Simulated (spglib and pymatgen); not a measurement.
Space group Fd-3m, origin choice 1 (No. 227); a = b = c = 10.522 Å, α = β = γ = 90.00°

```tsv
atom	site	symmetry	x	y	z
Pr	16c	.-3m	0.1250	0.1250	0.1250
Ru	16d	.-3m	0.6250	0.6250	0.6250
O	8a	-43m	0.0000	0.0000	0.0000
O	48f	2.mm	0.0000	0.0000	0.2959
```

Q: List the spots of the zero-order Laue zone for the beam along [1 -1 0].

A: one of each Friedel pair, out to 0.54 1/Å (kinematic intensities, thin crystal, no double diffraction; above 0.5 % of the strongest):

```
hkl     g (1/Å)  d (Å)  I (%)
------  -------  -----  -----
111       0.165  6.075    1.5
1 1 -1    0.165  6.075    1.5
222       0.329  3.038    100
2 2 -2    0.329  3.038    100
004       0.380  2.631     36
331       0.414  2.414    3.0
3 3 -1    0.414  2.414    3.0
224       0.466  2.148    0.5
2 2 -4    0.466  2.148    0.5
333       0.494  2.025    1.7
3 3 -3    0.494  2.025    1.7
115       0.494  2.025    1.2
1 1 -5    0.494  2.025    1.2
440       0.538  1.860     74
```

Structure: Materials Project mp-3430, relaxed with DFT. By spglib and pymatgen, symprec 0.01 Å.
